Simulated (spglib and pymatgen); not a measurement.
```cif
data_I8O24Pb12Se8
_chemical_formula_sum 'Pb12 Se8 I8 O24'
_space_group_name_H-M_alt 'C2/c'
_space_group_IT_number 15
_space_group_name_Hall '-C 2yc'
_cell_length_a 13.71525
_cell_length_b 5.82035
_cell_length_c 14.63558
_cell_angle_alpha 90.000
_cell_angle_beta 93.442
_cell_angle_gamma 90.000
loop_
_atom_site_label
_atom_site_type_symbol
_atom_site_symmetry_multiplicity
_atom_site_Wyckoff_symbol
_atom_site_fract_x
_atom_site_fract_y
_atom_site_fract_z
_atom_site_occupancy
Pb1 Pb 4 e 0.00000 0.56806 0.25000 1
Pb2 Pb 8 f 0.20577 0.01853 0.34608 1
Se1 Se 8 f 0.10421 0.00677 0.12859 1
I1 I 8 f 0.36008 0.00733 0.55289 1
O1 O 8 f 0.34512 0.28089 0.30144 1
O2 O 8 f 0.01594 0.04444 0.85488 1
O3 O 8 f 0.13899 0.23475 0.20167 1
```

Task: List the strongest reflections for Cu Kα radiation (λ = 1.54184 Å).

Result: Simulated powder pattern, Cu Kα, λ = 1.54184 Å (kinematic, ideal powder, no thermal factors, no anomalous dispersion; the 30 strongest lines at most, above 1 %, up to 2θ = 90°):

| 2θ (°) | d (Å) | I/Imax (%) | hkl |
|---|---|---|---|
| 12.12 | 7.305 | 18 | (002) |
| 12.93 | 6.845 | 5.3 | (200) |
| 17.21 | 5.152 | 13 | (-2 0 2) |
| 20.33 | 4.369 | 4.6 | (-1 1 2) |
| 24.79 | 3.591 | 13 | (310) |
| 27.15 | 3.285 | 100 | (-3 1 2) |
| 28.38 | 3.145 | 15 | (204) |
| 29.48 | 3.030 | 33 | (402) |
| 29.93 | 2.985 | 71 | (114) |
| 30.72 | 2.910 | 34 | (020) |
| 35.43 | 2.534 | 5.4 | (-2 2 2) |
| 38.49 | 2.339 | 11 | (-2 0 6) |
| 39.02 | 2.308 | 5.7 | (512) |
| 40.33 | 2.236 | 17 | (-1 1 6) |
| 40.71 | 2.216 | 6.1 | (-6 0 2) |
| 42.31 | 2.136 | 4.8 | (224) |
| 42.99 | 2.104 | 8.3 | (-5 1 4) |
| 43.10 | 2.099 | 27 | (422) |
| 45.60 | 1.990 | 10.0 | (-6 0 4) |
| 49.14 | 1.854 | 15 | (710)+(132) |
| 50.03 | 1.823 | 11 | (-2 2 6) |
| 52.47 | 1.744 | 11 | (-3 3 2) |
| 54.13 | 1.694 | 9.9 | (134) |
| 54.23 | 1.691 | 7.6 | (516) |
| 55.60 | 1.653 | 4.8 | (-4 0 8) |
| 55.99 | 1.642 | 7.0 | (-6 2 4) |
| 57.70 | 1.598 | 9.1 | (318) |
| 66.10 | 1.414 | 4.5 | (626) |
| 72.38 | 1.306 | 5.5 | (0 2 10) |
| 87.29 | 1.117 | 4.8 | (7 1 10)+(-5 1 12) |

Coordinates from mp-1193210 of the Materials Project (computed, not measured). Analysis: spglib and pymatgen, 0.01 Å.
